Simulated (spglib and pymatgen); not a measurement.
# Zr$_{6}$CoBi$_{2}$: a form to analyse

Space group P-62m (No. 189); a = 7.910 Å, b = 7.910 Å, c = 3.665 Å, α = 90.00°, β = 90.00°, γ = 120.00°

```
atom  site  symmetry       x       y       z
----  ----  --------  ------  ------  ------
Zr      3g       m2m  0.7652  0.7652  0.5000
Zr      3f       m2m  0.0000  0.6052  0.0000
Co      1a      -62m  0.0000  0.0000  0.0000
Bi      2d      -6..  0.3333  0.6667  0.5000
```

Problem. List the strongest reflections for neutron radiation (λ = 1.5401 Å).

Solution. Simulated powder pattern, neutron, λ = 1.5401 Å (kinematic, ideal powder, no thermal factors, coherent scattering alone; the 30 strongest lines at most, above 1 %, up to 2θ = 90°):

| 2θ (°) | d (Å) | I/Imax (%) | hkl |
|---|---|---|---|
| 33.29 | 2.688 | 100 | (1 1 -2 1) |
| 34.60 | 2.589 | 67 | (2 1 -3 0) |
| 35.84 | 2.502 | 62 | (2 0 -2 1) |
| 39.42 | 2.283 | 40 | (3 0 -3 0) |
| 42.71 | 2.115 | 41 | (2 1 -3 1) |
| 45.83 | 1.978 | 8.2 | (2 2 -4 0) |
| 47.82 | 1.900 | 10 | (3 1 -4 0) |
| 49.70 | 1.832 | 28 | (0002) |
| 54.33 | 1.687 | 23 | (3 1 -4 1) |
| 59.51 | 1.552 | 7.0 | (4 0 -4 1) |
| 61.97 | 1.496 | 50 | (2 1 -3 2) |
| 62.01 | 1.495 | 20 | (4 1 -5 0) |
| 64.44 | 1.444 | 53 | (3 2 -5 1) |
| 65.21 | 1.429 | 35 | (3 0 -3 2) |
| 67.61 | 1.384 | 48 | (4 1 -5 1) |
| 68.40 | 1.370 | 11 | (5 0 -5 0) |
| 69.91 | 1.344 | 8.5 | (2 2 -4 2) |
| 71.44 | 1.319 | 11 | (3 1 -4 2) |
| 71.48 | 1.318 | 9.3 | (3 3 -6 0) |
| 73.00 | 1.295 | 14 | (4 2 -6 0) |
| 73.75 | 1.283 | 8.1 | (5 0 -5 1) |
| 78.22 | 1.221 | 22 | (4 2 -6 1) |
| 80.41 | 1.193 | 6.8 | (3 2 -5 2) |
| 82.56 | 1.167 | 24 | (1 1 -2 3) |
| 82.63 | 1.166 | 6.2 | (5 1 -6 1) |
| 83.33 | 1.158 | 27 | (4 1 -5 2) |
| 84.02 | 1.151 | 17 | (2 0 -2 3) |
| 88.37 | 1.105 | 15 | (2 1 -3 3) |
| 89.14 | 1.097 | 16 | (5 0 -5 2) |
| 89.18 | 1.097 | 12 | (5 2 -7 0) |

Coordinates from mp-1206046 of the Materials Project (computed, not measured). By spglib and pymatgen, symprec 0.01 Å.
